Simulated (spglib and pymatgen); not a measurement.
A powder of Pb7(ClF6)2 is hexagonal.

Simulated powder pattern, Ag Kα, λ = 0.560885 Å (kinematic, ideal powder, no thermal factors, no anomalous dispersion; the 18 strongest lines at most, above 1 %, up to 2θ = 30°):

| 2θ (°) | I/Imax (%) |
|---|---|
| 8.89 | 25 |
| 9.60 | 100 |
| 10.27 | 54 |
| 10.89 | 10 |
| 10.90 | 37 |
| 12.59 | 31 |
| 13.60 | 10 |
| 15.43 | 33 |
| 16.28 | 18 |
| 16.67 | 51 |
| 17.83 | 35 |
| 18.56 | 11 |
| 18.93 | 37 |
| 19.27 | 16 |
| 23.38 | 22 |
| 25.31 | 14 |
| 25.33 | 14 |
| 26.88 | 10 |

### Question
Assign Miller indices and find the cell.

### Answer
Centring P, a = b = 10.240 Å, c = 3.961 Å, α = β = 90.00°, γ = 120.00°. Lines: 8.89° (1 0 -1 1), 9.60° (2 1 -3 0)+(1 2 -3 0), 10.27° (1 1 -2 1), 10.89° (3 0 -3 0), 10.90° (2 0 -2 1), 12.59° (1 2 -3 1)+(2 1 -3 1), 13.60° (3 0 -3 1), 15.43° (1 3 -4 1)+(3 1 -4 1), 16.28° (0002), 16.67° (1 4 -5 0)+(4 0 -4 1), 17.83° (3 2 -5 1)+(2 3 -5 1), 18.56° (4 1 -5 1)+(1 4 -5 1), 18.93° (2 1 -3 2)+(1 2 -3 2), 19.27° (4 2 -6 0)+(2 4 -6 0), 23.38° (1 4 -5 2)+(4 1 -5 2), 25.31° (6 1 -7 1)+(4 4 -8 0), 25.33° (4 2 -6 2)+(2 4 -6 2), 26.88° (5 3 -8 1)+(3 5 -8 1). The structure behind the pattern has space group P-6 (No. 174); the lines alone need not fix it.

The structure is the DFT-relaxed one (GGA, GGA+U or r2SCAN) of Materials Project entry mp-27581. By spglib and pymatgen, symprec 0.01 Å.
